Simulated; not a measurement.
```cif
data_S3Sn3
_chemical_formula_sum 'Sn3 S3'
_space_group_name_H-M_alt 'R3m :H'
_space_group_IT_number 160
_space_group_name_Hall 'R 3 -2"'
_cell_length_a 4.12627
_cell_length_b 4.12627
_cell_length_c 10.26066
_cell_angle_alpha 90.000
_cell_angle_beta 90.000
_cell_angle_gamma 120.000
loop_
_atom_site_label
_atom_site_type_symbol
_atom_site_symmetry_multiplicity
_atom_site_Wyckoff_symbol
_atom_site_fract_x
_atom_site_fract_y
_atom_site_fract_z
_atom_site_occupancy
Sn1 Sn 3 a 0.00000 0.00000 0.24089 1
S1 S 3 a 0.00000 0.00000 0.75911 1
```

Q: Which lines does a powder of this crystal give with Cu Kα radiation (λ = 1.54184 Å)?

A: Simulated powder pattern, Cu Kα, λ = 1.54184 Å (kinematic, ideal powder, no thermal factors, no anomalous dispersion; the 30 strongest lines at most, above 1 %, up to 2θ = 90°):

```json
[
 {"2θ (°)": "26.05", "I/Imax (%)": "16", "hkl": "(0003)"},
 {"2θ (°)": "26.41", "I/Imax (%)": "45", "hkl": "(1 0 -1 1)"},
 {"2θ (°)": "30.49", "I/Imax (%)": "100", "hkl": "(0 1 -1 2)"},
 {"2θ (°)": "43.42", "I/Imax (%)": "36", "hkl": "(1 0 -1 4)"},
 {"2θ (°)": "43.88", "I/Imax (%)": "36", "hkl": "(1 1 -2 0)"},
 {"2θ (°)": "51.34", "I/Imax (%)": "8.8", "hkl": "(0 1 -1 5)"},
 {"2θ (°)": "51.75", "I/Imax (%)": "16", "hkl": "(1 1 -2 3)"},
 {"2θ (°)": "51.95", "I/Imax (%)": "7.4", "hkl": "(0 2 -2 1)"},
 {"2θ (°)": "53.59", "I/Imax (%)": "6.0", "hkl": "(0006)"},
 {"2θ (°)": "54.37", "I/Imax (%)": "18", "hkl": "(2 0 -2 2)"},
 {"2θ (°)": "63.45", "I/Imax (%)": "11", "hkl": "(0 2 -2 4)"},
 {"2θ (°)": "69.29", "I/Imax (%)": "3.9", "hkl": "(1 0 -1 7)"},
 {"2θ (°)": "69.79", "I/Imax (%)": "3.4", "hkl": "(2 0 -2 5)"},
 {"2θ (°)": "70.30", "I/Imax (%)": "5.8", "hkl": "(2 1 -3 1)"},
 {"2θ (°)": "71.68", "I/Imax (%)": "15", "hkl": "(1 1 -2 6)"},
 {"2θ (°)": "72.35", "I/Imax (%)": "15", "hkl": "(1 2 -3 2)"},
 {"2θ (°)": "79.38", "I/Imax (%)": "5.2", "hkl": "(0 1 -1 8)"},
 {"2θ (°)": "80.34", "I/Imax (%)": "11", "hkl": "(2 1 -3 4)"},
 {"2θ (°)": "80.66", "I/Imax (%)": "5.8", "hkl": "(3 0 -3 0)"},
 {"2θ (°)": "85.73", "I/Imax (%)": "2.2", "hkl": "(0 2 -2 7)"},
 {"2θ (°)": "86.21", "I/Imax (%)": "3.9", "hkl": "(1 2 -3 5)"},
 {"2θ (°)": "86.52", "I/Imax (%)": "3.5", "hkl": "(3 0 -3 3)+(0 3 -3 3)"}
]
```

Relaxed structure: PBE, not spin-polarised, no dispersion term. These elements were put into this structure type; it need not be a real phase. By spglib and pymatgen, symprec 0.01 Å.
